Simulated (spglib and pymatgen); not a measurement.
# NaSm$_{3}$GeS$_{7}$ in P6₃

Space group P6₃ (No. 173); a = 10.150 Å, b = 10.150 Å, c = 5.873 Å, α = 90.00°, β = 90.00°, γ = 120.00°

```
atom  site  symmetry       x       y       z
----  ----  --------  ------  ------  ------
Na      2a       3..  0.0000  0.0000  0.4759
Sm      6c         1  0.1332  0.3613  0.2535
Ge      2b       3..  0.6667  0.3333  0.3353
S       2b       3..  0.3333  0.6667  0.4583
S       6c         1  0.2601  0.1624  0.2200
S       6c         1  0.5205  0.1029  0.4928
```

In the conventional cell, repeated periodically, the Na atom at (0.0000, 0.0000, 0.4759) of the first cell is removed; no atom relaxes.

Question: Give the symmetry of the changed crystal and its independent sites.

Answer: Trigonal, point group 3 (order 3, from 6), Pearson symbol hP23. Sites in one of the equivalent settings:

Space group P3 (No. 143); a = b = 10.150 Å, c = 5.873 Å, α = β = 90.00°, γ = 120.00°

| atom | site | symmetry | x | y | z |
|---|---|---|---|---|---|
| Na | 1a | 3.. | 0.0000 | 0.0000 | 0.9759 |
| Sm | 3d | 1 | 0.1332 | 0.3613 | 0.2535 |
| Sm | 3d | 1 | 0.3613 | 0.2281 | 0.7535 |
| Ge | 1b | 3.. | 0.3333 | 0.6667 | 0.8353 |
| Ge | 1c | 3.. | 0.6667 | 0.3333 | 0.3353 |
| S | 1b | 3.. | 0.3333 | 0.6667 | 0.4583 |
| S | 1c | 3.. | 0.6667 | 0.3333 | 0.9583 |
| S | 3d | 1 | 0.2601 | 0.1624 | 0.2200 |
| S | 3d | 1 | 0.0977 | 0.2601 | 0.7200 |
| S | 3d | 1 | 0.1029 | 0.5824 | 0.9928 |
| S | 3d | 1 | 0.5205 | 0.1029 | 0.4928 |

Coordinates from mp-1190366 of the Materials Project (computed, not measured). Worked out with spglib and pymatgen to 0.01 Å.
